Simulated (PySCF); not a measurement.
Gas-phase reaction: 2 H2BNH2 + 3 CH3NH2 = HBNH + B(CH3)3 + 4 NH3

Method: PySCF energies plus ideal-gas RRHO corrections (1 bar). † marks an energy on the PBE0/def2-TZVP geometry and frequencies; other levels use their own. MP2 freezes the core. 6-31G* has spherical d functions here. All species are closed-shell singlets. B3LYP is the form with VWN-RPA correlation. Methyl groups turn as free rotors in B(CH3)3. H2BNH2, HBNH: computed as isolated molecules; such fragments, hydroxides, amides, oligomers or adducts are transient or little studied in the gas. MP2 isn't extrapolated to the basis-set limit; its ΔH°(298 K) is 20.3 kJ in def2-SVP and -22.4 kJ in def2-TZVPP. The harmonic model lacks anharmonicity and excited electronic states, which grow with temperature; levels with a mode under 35 cm⁻¹ are left out. Internal rotation in CH3NH2 is treated as a harmonic vibration of one conformer, which makes the entropy rough.

ΔH° and ΔS° at 298 K: B3LYP/6-31G* 75 kJ, 120 J/K; MP2/def2-TZVPP† -22 kJ, 120 J/K; PBE/def2-SVP 55 kJ, 120 J/K; PBE0/def2-QZVP† 4 kJ, 120 J/K; r2SCAN/def2-TZVP† -3 kJ, 120 J/K.

Problem. With the heat capacities included, give log10 K (1 bar) at 1200, 1400, 1600, 1800, 2000 K from B3LYP/6-31G*, MP2/def2-TZVPP†, PBE/def2-SVP, PBE0/def2-QZVP†, r2SCAN/def2-TZVP†.

Solution. 
```json
[
 {"T (K)": "1200", "B3LYP/6-31G*": "3.4", "MP2/def2-TZVPP†": "7.7", "PBE/def2-SVP": "4.3", "PBE0/def2-QZVP†": "6.6", "r2SCAN/def2-TZVP†": "6.9"},
 {"T (K)": "1400", "B3LYP/6-31G*": "3.9", "MP2/def2-TZVPP†": "7.6", "PBE/def2-SVP": "4.6", "PBE0/def2-QZVP†": "6.6", "r2SCAN/def2-TZVP†": "6.8"},
 {"T (K)": "1600", "B3LYP/6-31G*": "4.2", "MP2/def2-TZVPP†": "7.4", "PBE/def2-SVP": "4.8", "PBE0/def2-QZVP†": "6.6", "r2SCAN/def2-TZVP†": "6.8"},
 {"T (K)": "1800", "B3LYP/6-31G*": "4.4", "MP2/def2-TZVPP†": "7.3", "PBE/def2-SVP": "5.0", "PBE0/def2-QZVP†": "6.5", "r2SCAN/def2-TZVP†": "6.7"},
 {"T (K)": "2000", "B3LYP/6-31G*": "4.6", "MP2/def2-TZVPP†": "7.2", "PBE/def2-SVP": "5.1", "PBE0/def2-QZVP†": "6.5", "r2SCAN/def2-TZVP†": "6.7"}
]
```
